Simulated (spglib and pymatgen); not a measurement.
**CsFeCoF6: one structure**

Data:

```xyz
18
Lattice="-3.6948 3.7677 5.2852 3.6948 -3.7677 5.2852 3.6948 3.7677 -5.2852" Properties=species:S:1:pos:R:3 pbc="T T T"
Cs     3.6948     1.8839     1.2993
Cs     0.0000     1.8839     3.9859
Fe     0.0000     0.0000     0.0000
Fe     0.0000     3.7677     0.0000
Co     1.8474     1.8839    -2.6426
Co     1.8474    -1.8839     2.6426
F      0.0000     1.8839     0.7056
F      3.6948     1.8839     4.5796
F      0.0000     1.8839     7.1632
F      3.6948     1.8839    -1.8780
F      2.2903    -0.3753     4.0073
F      1.4046     4.1431     1.2779
F     -2.2903     4.1431     4.0073
F      5.9851    -0.3753     1.2779
F      2.2903     0.3753     6.5630
F      1.4046     3.3924    -1.2779
F      1.4046    -0.3753     1.2779
F      2.2903     4.1431     4.0073
```

Determine the space group and list the independent atoms.

Orthorhombic, point group mmm, Pearson symbol oI36; the primitive cell holds 18 atoms. Sites, in one of the equivalent choices of origin:

Space group Imma (No. 74); a = 7.3896 Å, b = 7.5354 Å, c = 10.5704 Å, α = 90.00°, β = 90.00°, γ = 90.00°

| atom | site | symmetry | x | y | z |
|---|---|---|---|---|---|
| Cs | 4e | mm2 | 0.0000 | 0.2500 | 0.6229 |
| Fe | 4a | 2/m.. | 0.0000 | 0.0000 | 0.0000 |
| Co | 4c | .2/m. | 0.2500 | 0.2500 | 0.2500 |
| F | 4e | mm2 | 0.0000 | 0.7500 | 0.0668 |
| F | 4e | mm2 | 0.0000 | 0.2500 | 0.3223 |
| F | 16j | 1 | 0.1901 | 0.0498 | 0.1209 |

Structure: Materials Project mp-1226043, relaxed with DFT. (spglib and pymatgen; tolerance 0.01 Å.)
